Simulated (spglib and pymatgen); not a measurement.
# Sr$_{7}$Pt$_{3}$: one structure

```cif
data_Pt12Sr28
_chemical_formula_sum 'Sr28 Pt12'
_space_group_name_H-M_alt 'Pnma'
_space_group_IT_number 62
_space_group_name_Hall '-P 2ac 2n'
_cell_length_a 7.97911
_cell_length_b 24.37032
_cell_length_c 7.19222
_cell_angle_alpha 90.000
_cell_angle_beta 90.000
_cell_angle_gamma 90.000
loop_
_space_group_symop_operation_xyz
  'x, y, z'
  '-x, -y, -z'
  '-x+1/2, -y, z+1/2'
  'x+1/2, y, -z+1/2'
  'x+1/2, -y+1/2, -z+1/2'
  '-x+1/2, y+1/2, z+1/2'
  '-x, y+1/2, -z'
  'x, -y+1/2, z'
loop_
_atom_site_label
_atom_site_type_symbol
_atom_site_symmetry_multiplicity
_atom_site_Wyckoff_symbol
_atom_site_fract_x
_atom_site_fract_y
_atom_site_fract_z
_atom_site_occupancy
Sr1 Sr 8 d 0.04353 0.61824 0.15620 1
Sr2 Sr 8 d 0.33289 0.02278 0.17706 1
Sr3 Sr 4 c 0.17602 0.25000 0.64751 1
Sr4 Sr 8 d 0.32029 0.17427 0.18732 1
Pt1 Pt 8 d 0.12255 0.09501 0.46441 1
Pt2 Pt 4 c 0.02145 0.25000 0.03297 1
```

### Question
Compute the powder pattern for neutron radiation (λ = 1.5401 Å).

### Answer
Simulated powder pattern, neutron, λ = 1.5401 Å (kinematic, ideal powder, no thermal factors, coherent scattering alone; the 30 strongest lines at most, above 1 %, up to 2θ = 90°):

```json
[
 {"2θ (°)": "18.11", "d (Å)": "4.893", "I/Imax (%)": "69", "hkl": "(121)"},
 {"2θ (°)": "19.87", "d (Å)": "4.464", "I/Imax (%)": "35", "hkl": "(131)"},
 {"2θ (°)": "27.17", "d (Å)": "3.279", "I/Imax (%)": "46", "hkl": "(102)"},
 {"2θ (°)": "27.80", "d (Å)": "3.206", "I/Imax (%)": "36", "hkl": "(231)"},
 {"2θ (°)": "28.45", "d (Å)": "3.134", "I/Imax (%)": "92", "hkl": "(071)"},
 {"2θ (°)": "29.34", "d (Å)": "3.040", "I/Imax (%)": "90", "hkl": "(132)"},
 {"2θ (°)": "29.47", "d (Å)": "3.028", "I/Imax (%)": "54", "hkl": "(241)"},
 {"2θ (°)": "30.62", "d (Å)": "2.917", "I/Imax (%)": "88", "hkl": "(171)"},
 {"2θ (°)": "33.24", "d (Å)": "2.692", "I/Imax (%)": "79", "hkl": "(062)"},
 {"2θ (°)": "33.72", "d (Å)": "2.655", "I/Imax (%)": "48", "hkl": "(212)"},
 {"2θ (°)": "33.83", "d (Å)": "2.646", "I/Imax (%)": "62", "hkl": "(261)+(181)"},
 {"2θ (°)": "34.14", "d (Å)": "2.623", "I/Imax (%)": "88", "hkl": "(270)"},
 {"2θ (°)": "35.33", "d (Å)": "2.537", "I/Imax (%)": "45", "hkl": "(232)"},
 {"2θ (°)": "35.96", "d (Å)": "2.495", "I/Imax (%)": "93", "hkl": "(301)"},
 {"2θ (°)": "37.68", "d (Å)": "2.385", "I/Imax (%)": "48", "hkl": "(331)"},
 {"2θ (°)": "42.01", "d (Å)": "2.149", "I/Imax (%)": "100", "hkl": "(143)"},
 {"2θ (°)": "47.23", "d (Å)": "1.922", "I/Imax (%)": "53", "hkl": "(401)"},
 {"2θ (°)": "49.61", "d (Å)": "1.836", "I/Imax (%)": "34", "hkl": "(1 11 2)"},
 {"2θ (°)": "50.00", "d (Å)": "1.822", "I/Imax (%)": "36", "hkl": "(372)"},
 {"2θ (°)": "52.08", "d (Å)": "1.754", "I/Imax (%)": "44", "hkl": "(104)"},
 {"2θ (°)": "52.51", "d (Å)": "1.741", "I/Imax (%)": "37", "hkl": "(0 14 0)"},
 {"2θ (°)": "52.84", "d (Å)": "1.731", "I/Imax (%)": "34", "hkl": "(470)"},
 {"2θ (°)": "54.67", "d (Å)": "1.677", "I/Imax (%)": "34", "hkl": "(442)"},
 {"2θ (°)": "56.35", "d (Å)": "1.631", "I/Imax (%)": "39", "hkl": "(363)"},
 {"2θ (°)": "59.18", "d (Å)": "1.560", "I/Imax (%)": "33", "hkl": "(472)"},
 {"2θ (°)": "60.24", "d (Å)": "1.534", "I/Imax (%)": "45", "hkl": "(2 13 2)"},
 {"2θ (°)": "65.76", "d (Å)": "1.419", "I/Imax (%)": "48", "hkl": "(4 10 2)+(542)"},
 {"2θ (°)": "68.43", "d (Å)": "1.370", "I/Imax (%)": "89", "hkl": "(374)"},
 {"2θ (°)": "70.79", "d (Å)": "1.329", "I/Imax (%)": "53", "hkl": "(075)"},
 {"2θ (°)": "78.19", "d (Å)": "1.221", "I/Imax (%)": "36", "hkl": "(2 19 0)"}
]
```

Coordinates from mp-30843 of the Materials Project (computed, not measured). By spglib and pymatgen, symprec 0.01 Å.
